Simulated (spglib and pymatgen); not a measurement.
ScCdNi4 in F-43m

Space group F-43m (No. 216); a = b = c = 6.8211 Å, α = β = γ = 90.00°

```csv
atom,site,symmetry,x,y,z
Sc,4a,-43m,0.0000,0.0000,0.0000
Cd,4c,-43m,0.2500,0.2500,0.2500
Ni,16e,.3m,0.6245,0.6245,0.6245
```

Generate every atomic position in the conventional cell.

24 atoms, in fractional coordinates:

| atom | x | y | z |
|---|---|---|---|
| Sc | 0.0000 | 0.0000 | 0.0000 |
| Sc | 0.0000 | 0.5000 | 0.5000 |
| Sc | 0.5000 | 0.0000 | 0.5000 |
| Sc | 0.5000 | 0.5000 | 0.0000 |
| Cd | 0.2500 | 0.2500 | 0.2500 |
| Cd | 0.2500 | 0.7500 | 0.7500 |
| Cd | 0.7500 | 0.2500 | 0.7500 |
| Cd | 0.7500 | 0.7500 | 0.2500 |
| Ni | 0.1245 | 0.1245 | 0.6245 |
| Ni | 0.1245 | 0.3755 | 0.8755 |
| Ni | 0.1245 | 0.6245 | 0.1245 |
| Ni | 0.1245 | 0.8755 | 0.3755 |
| Ni | 0.3755 | 0.1245 | 0.8755 |
| Ni | 0.3755 | 0.3755 | 0.6245 |
| Ni | 0.3755 | 0.6245 | 0.3755 |
| Ni | 0.3755 | 0.8755 | 0.1245 |
| Ni | 0.6245 | 0.1245 | 0.1245 |
| Ni | 0.6245 | 0.3755 | 0.3755 |
| Ni | 0.6245 | 0.6245 | 0.6245 |
| Ni | 0.6245 | 0.8755 | 0.8755 |
| Ni | 0.8755 | 0.1245 | 0.3755 |
| Ni | 0.8755 | 0.3755 | 0.1245 |
| Ni | 0.8755 | 0.6245 | 0.8755 |
| Ni | 0.8755 | 0.8755 | 0.6245 |

The structure is the DFT-relaxed one (GGA, GGA+U or r2SCAN) of Materials Project entry mp-1077397. (spglib and pymatgen; tolerance 0.01 Å.)
